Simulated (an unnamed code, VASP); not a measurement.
# Cross-check of SnTe2 between VASP and the unnamed code

Wanted: the spread between two codes on one cell, functional and k mesh. The cell is taken from a series of runs on this material, whose earlier steps may have relaxed, scaled, displaced or heated it; both programs get it as it stands.

Method: plane waves, with VASP 6.6.1 beside it; PBEsol, in the unnamed code.

### Step 1. The starting structure

The cell holds 9 atoms: 3 Sn and 6 Te. Cell: a = 3.716 Å, b = 9.832 Å, c = 32.577 Å, α = 90.0°, β = 90.0°, γ = 79.1°. It derives from SnTe2. Vacuum lies along c.

### Step 2. The unnamed code: single point, PBEsol, pair 1

The unnamed code runs on its default PAW (the set named soft_2) files.

A single point takes one fixed geometry, so differences don't come from the geometry; what else differs is listed under the comparison.

input.yaml reads:

```yaml
crystal:
  lattice:
    - [3.716222453, 0.0, 0.0]
    - [1.8581112265, 9.6550291513, 0.0]
    - [0.0, 0.0, 32.5772407938]
  atoms:
    - { symbol: Sn, position: [0.8888888889, 0.2222222222, 0.3167855764] }
    - { symbol: Sn, position: [0.2222222222, 0.5555555556, 0.3063827855] }
    - { symbol: Sn, position: [0.5555555556, 0.8888888889, 0.2977199205] }
    - { symbol: Te, position: [0.459596354, 0.0808072919, 0.375756524] }
    - { symbol: Te, position: [0.7723423866, 0.4553152268, 0.3745507674] }
    - { symbol: Te, position: [0.1013943955, 0.797211209, 0.3665645255] }
    - { symbol: Te, position: [0.4292925348, 0.1414149303, 0.245100903] }
    - { symbol: Te, position: [0.7832131689, 0.4335736621, 0.2438951464] }
    - { symbol: Te, position: [0.1208278267, 0.7583443466, 0.2359089045] }
  periodic: [true, true, false]
kpoints:
  mp_grid: { grid: [10, 10, 1] }
hamiltonian:
  xc: pbesol
scf:
  occupations: { method: methfessel_paxton, width: 0.15 }
output:
  forces: true
  stress: true
  eigenvalues: true
  write_density: true
  write_potential: true
  elf: true
  volumetric_format: npy
```

Run with:

```bash
dft run input.yaml --threads 8 --pin off --max-ram 14336MiB --backend cpu --events-out ev --progress --plain --runs-dir out
```

Numbers of over 12 decimals in the logs are rounded to 6 here.

Output:

```text
Engine: dft, aarch64-unknown-linux-gnu
Pseudopotentials: kind: paw
Pseudopotential: Sn, paw, valence charge 14, recommended cutoff 420 eV (normal), Sn.paw
Pseudopotential: Te, paw, valence charge 16, recommended cutoff 420 eV (normal), Te.paw
Functional definition: PBEsol
  exchange = pbesol_x
  correlation = pbesol_c
Crystal: 9 atoms, lattice volume = 1168.879 Å³
Basis set: ecut = 420 eV, 22923 PW (Γ), exchange–correlation on 50×144×450 points (8 copies of the dense FFT grid, shifted against one another)
Bands: 83, of which v1, the nominal top of the filled ones, is band 69 counted from 1 (68 counted from 0)
Symmetry: 2 space group operations
Space group: Cm (ITA 8), of the structure as read, at distance tolerance 1.1e-4 Å
k-points: 31 of 100 (time reversal used)
Non-local potential: Sn, projectors of the file, l = 0: 2, l = 1: 2, l = 2: 2, l = 3: 2
Non-local potential: Te, projectors of the file, l = 0: 2, l = 1: 2, l = 2: 2, l = 3: 2
PAW form: soft (Blöchl's): semilocal exchange-correlation on the pseudo side does not see the compensation charge
PAW frozen core: Sn, regenerated for the run's functional, and the local potential with it (the file was generated under x = pbe(κ = 0.804, μ = 0.219515), c = pbe(β = 0.066725))
PAW frozen core: Te, regenerated for the run's functional, and the local potential with it (the file was generated under x = pbe(κ = 0.804, μ = 0.219515), c = pbe(β = 0.066725))
PAW one-centre angular grid: Sn, 590 points (default); XC on 64 Gauss nodes
PAW one-centre angular grid: Te, 590 points (default); XC on 64 Gauss nodes
Initial density: superposition of atomic densities (neutral atoms: chi_scale 0, normalization atom), corrected by the library's trained network
Initial wavefunctions: pseudopotential atomic-orbital guess
Functional: x = pbesol(κ = 0.804, μ = 0.123457), c = pbesol(β = 0.046)
SCF iter   1: F=—  HF=-59257.332523 eV  |F-HF|=—  |Δ(HF+E_count)|=         —  Δρ=1.71e-3  dr2=4.28e-2  ethr=1.77e-3  ⟨swp⟩=16.4  Hψ=15862  notcnv=0  defer=1
preconditioner: auto → LDOS  [metal: Δε(μ)=0.013 eV  Ē_g=7.995 eV  σ=0.150 eV  W_gap=0.07  n_scr=122 (ndim 8)  ℏωp=7.5 eV  f_vac=0.740  D(μ)=5.93/eV (n_scr^D=22)  β→1.0]
SCF iter   2: F=—  HF=-59257.328448 eV  |F-HF|=—  |Δ(HF+E_count)|=   4.07e-3  S|Δr|=    0.00e0  Δρ=1.00e-3  dr2=1.89e-2  ethr=3.10e-5  ⟨swp⟩=3.5  Hψ=6212  notcnv=0  defer=81
SCF iter   3: F=—  HF=-59257.323960 eV  |F-HF|=—  |Δ(HF+E_count)|=   4.49e-3  S|Δr|=    0.00e0  Δρ=3.22e-4  dr2=2.06e-3  ethr=1.37e-5  ⟨swp⟩=2.8  Hψ=4996  notcnv=0  defer=81
SCF iter   4: F=—  HF=-59257.323548 eV  |F-HF|=—  |Δ(HF+E_count)|=   4.12e-4  S|Δr|=    0.00e0  Δρ=7.38e-5  dr2=7.41e-5  ethr=1.49e-6  ⟨swp⟩=3.0  Hψ=5262  notcnv=0  defer=81
SCF iter   5: F=—  HF=-59257.323425 eV  |F-HF|=—  |Δ(HF+E_count)|=   1.23e-4  S|Δr|=    0.00e0  Δρ=2.17e-5  dr2=8.38e-6  ethr=5.37e-8  ⟨swp⟩=3.0  Hψ=5510  notcnv=0  defer=74
SCF iter   6: F=—  HF=-59257.323426 eV  |F-HF|=—  |Δ(HF+E_count)|=   1.73e-6  S|Δr|=    0.00e0  Δρ=7.48e-6  dr2=1.15e-6  ethr=6.07e-9  ⟨swp⟩=3.0  Hψ=5322  notcnv=0  defer=73
SCF iter   7: F=—  HF=-59257.323427 eV  |F-HF|=—  |Δ(HF+E_count)|=   5.38e-7  S|Δr|=    0.00e0  Δρ=2.39e-6  dr2=1.11e-7  ethr=8.36e-10  ⟨swp⟩=3.0  Hψ=5103  notcnv=0  defer=73
SCF iter   8: F=-59257.323427 eV  HF=-59257.323427 eV  |F-HF|=3.04e-8  |Δ(HF+E_count)|=   5.92e-8  S|Δr|=    0.00e0  Δρ=6.85e-7  dr2=1.03e-8  ethr=7.25e-11  ⟨swp⟩=29.4  Hψ=26915  notcnv=0
SCF 1 converged in 8 iterations: F = -59257.323427 eV  dr2 = 1.03e-8
  greatest PAW one-centre occupation: 0.998 electrons in one spin orbital (limit 2), on the Te atom at site 7 (counted from 0), in its partial waves of l = 2
SCF converged after 8 iterations
Stability not checked: this state was not tested for a lower state beside it, because cold or Methfessel-Paxton smearing, or corrected tetrahedra, fill the levels in a way that the test cannot read (fill_not_monotonic; see scf.lower_state_search)
Free energy (F): -59257.323427 eV
Harris-Foulkes:  -59257.323427 eV  (|F-HF|=3.04e-8)
Internal energy: -59257.322480 eV  (E = F + TS)
E sigma→0 (E₀):  -59257.323190 eV
Entropy (-TS):   -0.000947 eV (-0.105 meV/atom)
Fermi energy:    -4.862810 eV
--- Per-component energies (eV) ---
  E_band       = -3750.937671
  E_kinetic    = 1645.819980
  E_local      = -298449.614387  (includes V_loc(G=0)·N_el)
  E_nonlocal   = -1939.372188
  E_hartree    = 149623.525957
  E_xc         = -1878.574775
  E_vxc        = -915.846993  (∫ρ·V_xc dr)
  E_paw        = -39699.558432  (= ΣΔE_a)
  E_vpaw       = -3338.973735  (= ΣTr[D̂ρ^β])
  E_aug_tail   = -0.001133  (compensation charges beyond the density's cutoff)
  E_ewald      = 131437.349087
  E_core_change = 3.103410  (= ΣΔE_core)
  E_smearing   = -0.000947  (= −TS)
  E_closure    = 0.000000  (closes the sum)
  Σ components = -59257.323427   (vs F -59257.323427, Δ=0.00e0)
--- Forces (eV/Å), atoms counted from 1 ---
  atom   1  Sn     0.00000000    -0.11471620     0.05598263
  atom   2  Sn     0.00000000     0.03165903     0.03047796
  atom   3  Sn     0.00000000    -0.06537398    -0.17058133
  atom   4  Te     0.00000000     0.03698561     0.10181792
  atom   5  Te     0.00000000    -0.02064839     0.06970240
  atom   6  Te     0.00000000     0.02863913    -0.04030705
  atom   7  Te     0.00000000     0.09698973     0.09590853
  atom   8  Te     0.00000000    -0.01272955    -0.13678716
  atom   9  Te     0.00000000     0.01919488    -0.00620712
  max |Σ_I F_I| component: 6.78e-6 eV/Å
--- 2D stress c σ (N/m, compression-positive) ---
        0.456169       0.000000       0.000000
        0.000000       0.171991       0.000000
        0.000000       0.000000       0.000000
  P = ½ c Tr σ = 0.3141 N/m
--- Band table (eV; the first three rows and the last of 31) ---
  k-point 0: bands = [... 65 lower, -4.8525, -4.7176, -4.4439, -4.0989, -4.0939, -3.7066, -3.6098, -2.8219, ... 10 higher]
  k-point 1: bands = [... 65 lower, -4.7257, -4.6613, -4.5988, -4.1273, -4.0322, -3.7925, -3.6314, -2.8146, ... 10 higher]
  k-point 2: bands = [... 65 lower, -4.9344, -4.5666, -4.4838, -4.1982, -4.0107, -3.9286, -3.6936, -2.8138, ... 10 higher]
  k-point 30: bands = [... 65 lower, -6.1169, -6.0225, -5.9486, -5.8235, -5.5885, -5.3628, -4.9744, -3.3392, ... 10 higher]
  ° read free of the cell's end (the report's vacuum.weakly_bound_levels)
```

Wall time 67 s (8 threads of Arm Neoverse V2, shared host).

### Step 3. VASP: single point, PBEsol, pair 1

The same cell, functional, mesh and smearing now go to VASP, with its own data sets.

Lines of VASP's logs that name or quote its potential files are left out.

INCAR reads:

```
SYSTEM = SnTe2
PREC = Accurate
ENCUT = 400
EDIFF = 1E-06
NELM = 120
ISMEAR = 1
SIGMA = 0.15
LREAL = .FALSE.
ALGO = Normal
GGA = PS
NBANDS = 48
LORBIT = 11
LWAVE = .FALSE.
LCHARG = .FALSE.
ISIF = 2
LDIPOL = .TRUE.
IDIPOL = 3
DIPOL = 0.5 0.5 0.307
LVHAR = .TRUE.
LASPH = .TRUE.
GGA_COMPAT = .FALSE.
NELMDL = -8
KPAR = 2
```

POSCAR reads:

```
SnTe2
1.0
    3.7162224530      0.0000000000      0.0000000000
    1.8581112265      9.6550291513      0.0000000000
    0.0000000000      0.0000000000     32.5772407938
Sn Te
3 6
Direct
    0.8888888889      0.2222222222      0.3167855764
    0.2222222222      0.5555555556      0.3063827855
    0.5555555556      0.8888888889      0.2977199205
    0.4595963540      0.0808072919      0.3757565240
    0.7723423866      0.4553152268      0.3745507674
    0.1013943955      0.7972112090      0.3665645255
    0.4292925348      0.1414149303      0.2451009030
    0.7832131690      0.4335736621      0.2438951464
    0.1208278267      0.7583443466      0.2359089045
```

KPOINTS reads:

```
Automatic mesh
0
Gamma
10 10 1
0 0 0
```

Potentials, in the order of the species: Sn_d and Te (PBE family, release 64).

Run with:

```bash
mpirun -np 2 vasp_std
```

Output:

```text
[banner, memory and clock lines left out]
running    2 mpi-ranks, on    1 nodes
 distrk:  each k-point on    1 cores,    2 groups
 distr:  one band on    1 cores,    1 groups

 POSCAR found type information on POSCAR SnTe
 POSCAR found :  2 types and       9 ions
|                                                                             |
|               ----> ADVICE to this user running VASP <----                  |
|                                                                             |
|     You enforced a specific xc type in the INCAR file but a different       |
|     [... a line on the potential file left out ...]
|     I HOPE YOU KNOW WHAT YOU ARE DOING!                                     |
|                                                                             |

 LDA part: xc-table for (Slater+PW92), standard interpolation
 POSCAR, INCAR and KPOINTS ok, starting setup
 FFT: planning ... GRIDC
 FFT: planning ... GRID_SOFT
 FFT: planning ... GRID
 WAVECAR not read
 entering main loop
       N       E                     dE             d eps       ncg     rms          rms(c)
DAV:   1     0.545390557302E+03    0.54539E+03   -0.26609E+04  3640   0.999E+02
DAV:   2     0.274713580449E+02   -0.51792E+03   -0.50811E+03  4016   0.242E+02
DAV:   3    -0.306082602522E+02   -0.58080E+02   -0.57643E+02  3808   0.993E+01
DAV:   4    -0.329717972923E+02   -0.23635E+01   -0.23563E+01  4000   0.231E+01
DAV:   5    -0.330519202382E+02   -0.80123E-01   -0.80087E-01  4344   0.395E+00
DAV:   6    -0.330546817680E+02   -0.27615E-02   -0.27612E-02  4376   0.648E-01
DAV:   7    -0.330547936073E+02   -0.11184E-03   -0.11184E-03  4608   0.119E-01
DAV:   8    -0.330547963673E+02   -0.27599E-05   -0.27590E-05  4152   0.177E-02    0.132E+01
DAV:   9    -0.328817277682E+02    0.17307E+00   -0.28543E-01  3880   0.343E+00    0.761E+00
DAV:  10    -0.328504945677E+02    0.31233E-01   -0.43030E-01  3496   0.332E+00    0.105E+00
DAV:  11    -0.328332548885E+02    0.17240E-01   -0.26017E-01  3752   0.248E+00    0.621E-01
DAV:  12    -0.328243648471E+02    0.88900E-02   -0.69480E-02  3512   0.124E+00    0.440E-01
DAV:  13    -0.328227137071E+02    0.16511E-02   -0.11289E-02  3488   0.632E-01    0.256E-01
DAV:  14    -0.328228259458E+02   -0.11224E-03   -0.27795E-03  4080   0.213E-01    0.175E-01
[...]
DAV:  23    -0.328232145509E+02   -0.95500E-04   -0.35872E-06  2456   0.644E-03    0.357E-03
DAV:  24    -0.328232357743E+02   -0.21223E-04   -0.48839E-07  2344   0.420E-03    0.300E-03
DAV:  25    -0.328232437326E+02   -0.79583E-05   -0.13039E-07  2208   0.159E-03    0.130E-03
DAV:  26    -0.328232550516E+02   -0.11319E-04   -0.13882E-07  2184   0.184E-03    0.573E-04
DAV:  27    -0.328232579318E+02   -0.28802E-05   -0.52338E-08  2184   0.132E-03    0.663E-04
DAV:  28    -0.328232592102E+02   -0.12784E-05   -0.25634E-09  2048   0.578E-04    0.400E-04
DAV:  29    -0.328232617613E+02   -0.25511E-05   -0.44189E-08  2096   0.693E-04    0.538E-04
DAV:  30    -0.328232619455E+02   -0.18418E-06    0.28434E-09  2040   0.327E-04
   1 F= -.32823262E+02 E0= -.32822896E+02  d E =-.109813E-02
```

Parts of OUTCAR (step 3):

```text
ion  position               nearest neighbor table
   1  0.889  0.222  0.317-   5 2.93   4 3.00   4 3.00   7 3.08   7 3.08   8 3.13   2 3.73   2 3.73

  LATTYP: Found a base centered orthorhombic cell.
 ALAT       =     3.7162224530
 B/A-ratio  =     5.1961524227
 C/A-ratio  =     8.7662246289

 Subroutine GETGRP returns: Found  2 space group operations
 (whereof  2 operations were pure point group operations)

The static configuration has the point symmetry C_1h.

 Found     31 irreducible k-points:

   k-points           NKPTS =     31   k-points in BZ     NKDIM =     31   number of bands    NBANDS=     48

   dimension x,y,z NGX =    24 NGY =   64 NGZ =  216
   dimension x,y,z NGXF=    48 NGYF=  128 NGZF=  432

   ENCUT  =  400.0 eV  29.40 Ry    5.42 a.u.   6.06 16.03 53.13*2*pi/ulx,y,z

   NELECT =      78.0000    total number of electrons

 k-points in reciprocal lattice and weights: Automatic mesh
   0.00000000  0.00000000  0.00000000       0.010
   0.10000000  0.00000000  0.00000000       0.040
   0.20000000  0.00000000  0.00000000       0.040
   0.30000000  0.00000000  0.00000000       0.040
   0.40000000  0.00000000  0.00000000       0.040
   0.50000000  0.00000000  0.00000000       0.020
   0.00000000  0.10000000  0.00000000       0.020
   0.20000000  0.10000000  0.00000000       0.020
   0.30000000  0.10000000  0.00000000       0.040
[...]
-0.10000000  0.40000000  0.00000000       0.040
   0.00000000  0.50000000  0.00000000       0.010

 dipolmoment           0.000000      0.000000     -0.000069 electrons x Angstroem

 average (electrostatic) potential at core
       1-108.9081       2-108.8702       3-108.8820       4 -96.3757       5 -96.2455
       6 -96.5534       7 -96.4759       8 -96.4568       9 -96.1888

 E-fermi :  -2.1943

 k-point     1 :       0.0000    0.0000    0.0000
  band No.  band energies     occupation
    ...
     32      -3.2286      2.00000
     33      -3.1625      2.00000
     34      -2.4240      2.05250
     35      -2.3630      2.06739
     36      -2.1838      0.88107
     37      -2.0485     -0.04396
     38      -1.7778     -0.00061
     39      -1.4301     -0.00000
     40      -1.4254     -0.00000
     41      -1.0373     -0.00000
    ...

 k-point     2 :       0.1000    0.0000    0.0000
  band No.  band energies     occupation
    ...
     33      -3.7682      2.00000
     34      -2.8886      2.00000
     35      -2.6548      2.00013
     36      -2.5466      2.00444
     37      -2.3041      1.94108
     38      -1.9901     -0.06617
     39      -1.6466     -0.00000
     40      -1.5570     -0.00000
     41      -1.2182     -0.00000
     42      -0.9989     -0.00000
    ...

 k-point     3 :       0.2000    0.0000    0.0000
  band No.  band energies     occupation
    ...
     35      -3.4655      2.00000
     36      -3.2807      2.00000
     37      -2.9984      2.00000
     38      -2.4209      2.05437
     39      -2.1917      0.97033
     40      -1.9381     -0.03637
     41      -1.3726     -0.00000
     42      -1.1188     -0.00000
     43      -0.3434     -0.00000
     44       0.1693     -0.00000
    ...

  Total        1.0373683      0.3984818      0.5688065      0.0000000     -0.1367177      0.0000000
  in kB        1.4219160      0.5461972      0.7796606      0.0000000     -0.1873984      0.0000000
  external PRESSURE =       0.9159246 kB  Pullay stress =       0.0000000 kB

  energy-cutoff  :      400.00
  volume of cell :     1168.88
      direct lattice vectors                 reciprocal lattice vectors
     3.716222453  0.000000000  0.000000000     0.269090457 -0.051786483  0.000000000
     1.858111226  9.655029151  0.000000000     0.000000000  0.103572965  0.000000000
     0.000000000  0.000000000 32.577240794     0.000000000  0.000000000  0.030696277

 POSITION                                       TOTAL-FORCE (eV/Angst)
 -----------------------------------------------------------------------------------
      3.71622      2.14556     10.32000         0.000000     -0.115660      0.054415
      1.85811      5.36391      9.98111        -0.000000      0.033221      0.031781
      3.71622      8.58225      9.69889         0.000000     -0.063245     -0.170684
      1.85811      0.78020     12.24111        -0.000000      0.036040      0.113478
      3.71622      4.39608     12.20183        -0.000000     -0.018597      0.084935
      1.85811      7.69710     11.94166        -0.000000      0.026591     -0.028905
      1.85811      1.36537      7.98471        -0.000000      0.097750      0.085096
      3.71622      4.18617      7.94543        -0.000000     -0.014687     -0.149601
      1.85811      7.32184      7.68526        -0.000000      0.018588     -0.020516
 -----------------------------------------------------------------------------------
    total drift:                                0.000056     -0.001363     -0.000220

  FREE ENERGIE OF THE ION-ELECTRON SYSTEM (eV)
  ---------------------------------------------------
  free  energy   TOTEN  =       -32.8232619455 eV

  energy  without entropy=      -32.8221638138  energy(sigma->0) =      -32.82289590

 vacuum level on the upper side and lower side of the slab         2.669         2.669

 total charge
# of ion       s       p       d       tot
------------------------------------------
    1        1.276   0.890  10.016  12.182
    2        1.274   0.897  10.018  12.189
    3        1.282   0.883  10.015  12.180
    4        1.414   1.861   0.033   3.309
    5        1.411   1.874   0.029   3.313
    6        1.419   1.835   0.038   3.292
    7        1.416   1.842   0.034   3.293
    8        1.419   1.846   0.037   3.302
    9        1.410   1.878   0.028   3.316
--------------------------------------------------
tot         12.321  13.807  30.248  56.376

[... 3 further parts left out ...]
```

The run ends at a pressure of 0.09 GPa, with forces up to 0.18 eV/Å.

### Step 4. Side by side

Known differences besides the potentials themselves: the unnamed code cuts the interaction across the vacuum, VASP repeats the sheet with a dipole correction (LDIPOL); the data sets hold 138 valence electrons in the unnamed code (on its default PAW (the set named soft_2) files) and 78 in VASP; the cutoff is 420 eV in the unnamed code and 400 eV in VASP; the unnamed code makes its cores anew for this functional, VASP keeps those of its PBE data sets. Total energies have different zeros and are not compared.

Forces (eV/Å; atoms numbered as in POSCAR):

```tsv
atom	unnamed code x, y, z	VASP x, y, z
Sn1	0.000, -0.115, 0.056	0.000, -0.116, 0.054
Sn2	0.000, 0.032, 0.030	0.000, 0.033, 0.032
Sn3	0.000, -0.065, -0.171	0.000, -0.063, -0.171
Te4	0.000, 0.037, 0.102	0.000, 0.036, 0.113
Te5	0.000, -0.021, 0.070	0.000, -0.019, 0.085
Te6	0.000, 0.029, -0.040	0.000, 0.027, -0.029
Te7	0.000, 0.097, 0.096	0.000, 0.098, 0.085
Te8	0.000, -0.013, -0.137	0.000, -0.015, -0.150
Te9	0.000, 0.019, -0.006	0.000, 0.019, -0.021
```

The forces differ by 6.1 meV/Å r.m.s., which is 9.4 % of the r.m.s. force of 0.065 eV/Å (both taken over all components). Where the cell holds vacuum, a pressure given here is an average over it and none of the material.

(Continued in part 2 of 2.)

[Lines on the potential files, build, host, timing and source positions are cut from VASP's logs without a mark.]

[Logs are printed without paths, hosts, clocks, repeated set-up lines and the standing remarks that a program may print on its own settings, such as how far it seeks lower states.]

[Hosts, paths, dates, database ids (printed as entryN), source tags and the programs' standing remarks are cut or masked in the printed files.]

[VASP runs that did not converge can be left out without a line of their own.]
